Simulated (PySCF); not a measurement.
C2H9NOSi2, SMILES [SiH2]1[Si@@H](N)OCC1.

Coordinates come from a PBE0-D3(BJ)/def2-SVP optimisation. The structure was generated by enumeration; whether it is a known compound was not checked. Other conformers were not sampled.

All values below come from PBE/def2-TZVP run with PySCF.

The molecule is in vacuum.

The total energy comes out as -790.19761 hartree and the highest occupied level is -5.91 eV. The lowest empty level is -0.76 eV and the orbital gap comes out as 5.15 eV. The dipole moment comes out as 0.235 e·Å, the quadrupole, principal values (traceless, Buckingham form, about the centre of nuclear charge) is -7.91, -0.25, 8.17 D·Å and the mean static polarisability is 89.6 bohr³ (13.27 Å³). The polarisability, principal values is 78.7, 90.1, 100.0 bohr³.
